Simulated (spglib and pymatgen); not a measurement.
```
FeP
1.0
    5.15267     0.00000     0.00000
    0.00000     3.04914     0.00000
    0.00000     0.00000     5.76555
Fe P
4 4
Direct
  0.50089   0.25000   0.70186
  0.49911   0.75000   0.29814
  0.99911   0.75000   0.20186
  0.00089   0.25000   0.79814
  0.69089   0.25000   0.06708
  0.30911   0.75000   0.93292
  0.80911   0.75000   0.56708
  0.19089   0.25000   0.43292
```

### Question
Give the reciprocal lattice vectors (with 2π) and the volume of the Brillouin zone.

### Answer
rows in 1/Å:
```
1.2194  0.0000  0.0000
0.0000  2.0606  0.0000
0.0000  0.0000  1.0898
```

Zone volume 2.738 Å⁻³.

### Question
How many irreducible k-points remain of a Γ-centred 6×8×4 mesh, with time reversal?

### Answer
60 of 192.

Structure: Materials Project mp-1005, relaxed with DFT. Analysis: spglib and pymatgen, 0.01 Å.
